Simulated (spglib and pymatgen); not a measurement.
Space group I4/mcm (No. 140); a = b = 7.6191 Å, c = 13.3855 Å, α = β = γ = 90.00°

```
atom  site  symmetry       x       y       z
----  ----  --------  ------  ------  ------
Ho      4c     4/m..  0.0000  0.0000  0.0000
Ho     16l       ..m  0.1551  0.3449  0.1332
Ni      8h      m.2m  0.3681  0.1319  0.0000
Bi      4a       422  0.0000  0.0000  0.2500
```

Do the factor-group analysis of the Γ-point phonons.

Point group 4/mmm, 16 atoms in the primitive cell, 48 modes. Γ = 3A1g + 3A2g + 2B1g + 3B2g + 5Eg + 2A1u + 5A2u + 3B1u + B2u + 8Eu. Acoustic: A2u + Eu. IR active: 4A2u + 7Eu. Raman active: 3A1g + 2B1g + 3B2g + 5Eg. Silent: 3A2g + 2A1u + 3B1u + B2u. (Labels as in phonopy's character tables, standard setting.)

The structure is the DFT-relaxed one (GGA, GGA+U or r2SCAN) of Materials Project entry mp-1189131. Analysis: spglib and pymatgen, 0.01 Å.
